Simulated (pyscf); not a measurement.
# Four-centre exchange: H₃Si–SiH₂–GeH₂–SiH₃ + hydrogen chloride (HCl) -> H₃Si–SiH₂–Cl + H₃Si–GeH₃

Gas phase, singlet surface, charge 0. Bonds broken: Si2–Ge3, Cl15–H16. Bonds formed: Si2–Cl15, Ge3–H16. Structures and frequencies: ωB97X-D3(BJ)/def2-SVP in PySCF.

Transition state (Å):

```xyz
16

Si     1.2860    -0.9822     0.8389
Si     0.3390    -0.4615    -1.2143
Ge    -1.6045     1.2776    -0.8416
Si    -0.4027     2.4871     0.8059
H      1.4878    -2.4483     0.9390
H      2.6053    -0.2858     0.9751
H      0.3822    -0.4566     1.8970
H      0.2903    -1.3901    -2.3654
H      0.8982     0.8230    -1.7748
H     -3.0477     0.9672    -0.4300
H     -1.5629     1.8777    -2.2496
H     -0.8553     2.0383     2.1489
H     -0.6959     3.9369     0.6234
H      1.0537     2.2354     0.6322
Cl    -1.4555    -2.1371    -0.1212
H     -1.3128    -0.4381    -0.7998
```

One imaginary mode, 767i cm⁻¹; descent along it reached the two sides named.

| bond | change | reactant side (Å) | saddle | product side |
|---|---|---|---|---|
| Si2–Ge3 | breaks | 2.377 | 2.6 | 4.3 |
| Cl15–H16 | breaks | 1.286 | 1.835 | 3.1 |
| Si2–Cl15 | forms | 3.5 | 2.7 | 2.081 |
| Ge3–H16 | forms | 3.0 | 1.741 | 1.536 |

Electronic energies relative to the separated reactants (kcal/mol):

| level | barrier | reaction energy | reverse barrier |
|---|---|---|---|
| ωB97X-D3(BJ)/def2-TZVP | 34.0 | -13.9 | 47.9 |
| PBE/def2-TZVP | 31.9 | -13.8 | 45.6 |
| r²SCAN/def2-TZVP | 32.2 | -15.3 | 47.5 |
| B3LYP-D3(BJ)/def2-TZVP | 32.4 | -15.2 | 47.6 |
| PBE0-D3(BJ)/def2-TZVP | 31.8 | -13.4 | 45.2 |
| M06-2X/def2-TZVP | 32.9 | -17.2 | 50.2 |
| ωB97M-D3(BJ)/def2-TZVP | 35.1 | -16.4 | 51.5 |
| HF/def2-TZVP | 54.8 | -21.0 | 75.8 |

With ωB97M-D3(BJ)/def2-TZVP energies and thermal terms (ideal gas, 1 atm, RRHO with modes under 100 cm⁻¹ raised to 100, one conformer, R ln 2 for chiral ones without a mode under 150 cm⁻¹), in kcal/mol:

```tsv
T (K)	ΔH‡	ΔG‡	ΔH	ΔG
298	34.8	46.4	-16.4	-17.5
600	34.7	58.2	-17.2	-18.3
900	35.0	70.0	-17.6	-18.7
1200	35.4	81.6	-18.0	-19.1
```

At the saddle there is also a short H–Si contact that neither side keeps. This is the saddle that the search found; another between the same sides may lie lower. Elements up to Kr have no core potential and no relativistic terms here.
